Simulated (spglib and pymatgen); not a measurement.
```yaml
crystal:
  lattice:
    - [6.65184, 0.00000, 0.00000]
    - [-3.32592, 5.76066, 0.00000]
    - [0.00000, 0.00000, 3.87022]
  atoms:
    - { symbol: Sc, position: [0.41576, 0.41576, 0.00000] }
    - { symbol: Sc, position: [0.00000, 0.58424, 0.00000] }
    - { symbol: Sc, position: [0.58424, 0.00000, 0.00000] }
    - { symbol: Mn, position: [0.00000, 0.24089, 0.50000] }
    - { symbol: Mn, position: [0.24089, 0.00000, 0.50000] }
    - { symbol: Mn, position: [0.75911, 0.75911, 0.50000] }
    - { symbol: Si, position: [0.00000, 0.00000, 0.00000] }
    - { symbol: Si, position: [0.66667, 0.33333, 0.50000] }
    - { symbol: Si, position: [0.33333, 0.66667, 0.50000] }
```

**Question.** Give the reciprocal lattice vectors (with 2π) and the volume of the Brillouin zone.

**Answer.** rows in 1/Å:
```
0.9446  0.5454  0.0000
0.0000  1.0907  0.0000
0.0000  0.0000  1.6235
```

Zone volume 1.673 Å⁻³.

**Question.** Reduce the Γ-centred 4×4×6 Monkhorst–Pack mesh by symmetry and time reversal: how many points are left?

**Answer.** 16 of 96.

Structure: Materials Project mp-9550, relaxed with DFT. Analysis: spglib and pymatgen, 0.01 Å.
